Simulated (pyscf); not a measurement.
# Four-centre exchange: HO–Ti(OH)(OH)–O–SiH₃ + HF -> HO–SiH₃ + HO–Ti(OH)(OH)–F

Gas phase, singlet surface, charge 0. Bonds broken: O2–Ti3, F13–H14. Bonds formed: O2–H14, Ti3–F13. Optimised with ωB97X-D3(BJ)/def2-SVP in PySCF.

Transition state (Å):

```xyz
14

Si     0.9650    -0.6752    -1.2549
O      0.5036     0.1816     0.1103
Ti    -1.2202     1.1350     0.4937
O     -2.1061     0.1510    -0.6934
O     -2.0139     0.7733     2.0442
O     -1.3966     2.7988    -0.1007
H      2.4073    -1.0206    -1.1258
H      0.1545    -1.9205    -1.3243
H      0.7518     0.1446    -2.4771
H     -2.4505    -0.7478    -0.6654
H     -1.6904     1.1640     2.8657
H     -0.9956     3.5395     0.3714
F      0.4429     1.8054     1.6098
H      0.8686     0.9425     0.8845
```

One imaginary mode, 502i cm⁻¹; descent along it reached the two sides named, in the forms told below.

```csv
bond,change,reactant side (Å),saddle,product side
O2–Ti3,breaks,1.859,2.007,2.081
F13–H14,breaks,0.957,1.205,2.6
O2–H14,forms,1.626,1.145,0.964
Ti3–F13,forms,2.7,2.112,1.776
```

Electronic energies relative to the separated reactants (kJ/mol):

```json
[
 {"level": "ωB97X-D3(BJ)/def2-TZVP", "barrier": "-12.7", "reaction energy": "-24.3", "reverse barrier": "11.6"},
 {"level": "PBE/def2-TZVP", "barrier": "-16.9", "reaction energy": "-39.9", "reverse barrier": "23.0"},
 {"level": "r²SCAN/def2-TZVP", "barrier": "-25.0", "reaction energy": "-36.3", "reverse barrier": "11.3"},
 {"level": "B3LYP-D3(BJ)/def2-TZVP", "barrier": "-12.0", "reaction energy": "-28.4", "reverse barrier": "16.4"},
 {"level": "PBE0-D3(BJ)/def2-TZVP", "barrier": "-13.4", "reaction energy": "-29.3", "reverse barrier": "15.9"},
 {"level": "M06-2X/def2-TZVP", "barrier": "-19.9", "reaction energy": "-23.3", "reverse barrier": "3.5"},
 {"level": "ωB97M-D3(BJ)/def2-TZVP", "barrier": "-9.4", "reaction energy": "-32.5", "reverse barrier": "23.1"},
 {"level": "HF/def2-TZVP", "barrier": "45.6", "reaction energy": "-31.6", "reverse barrier": "77.2"}
]
```

With ωB97M-D3(BJ)/def2-TZVP energies and thermal terms (ideal gas, 1 atm, RRHO with modes under 100 cm⁻¹ raised to 100, one conformer, R ln 2 for chiral ones without a mode under 150 cm⁻¹), in kJ/mol:

```
T (K)    ΔH‡    ΔG‡     ΔH     ΔG
-----  -----  -----  -----  -----
298    -13.0   35.6  -31.8  -37.4
600    -15.1   86.0  -34.3  -42.1
900    -14.6  136.5  -36.1  -45.6
1200   -13.1  186.7  -37.6  -48.5
```

On the reactant side the descent ends in a bound adduct, 38.8 kJ/mol under the separated species and 26.1 kJ/mol under the saddle at ωB97X-D3(BJ)/def2-TZVP. On the product side the descent ends in an adduct with a O–Si, O–Ti contact (not fully relaxed), 40.8 kJ/mol under the separated species and 52.4 kJ/mol under the saddle at ωB97X-D3(BJ)/def2-TZVP. At ωB97X-D3(BJ)/def2-TZVP, PBE, r²SCAN, B3LYP-D3(BJ), PBE0-D3(BJ), M06-2X, ωB97M-D3(BJ) the saddle lies under the separated reactants, which points to a path from their complex (located at ωB97X-D3(BJ) alone). What is counted as broken (O–Ti) persists as a longer contact in the product adduct; parting that adduct is a step of its own. This is the saddle that the search found; another between the same sides may lie lower.
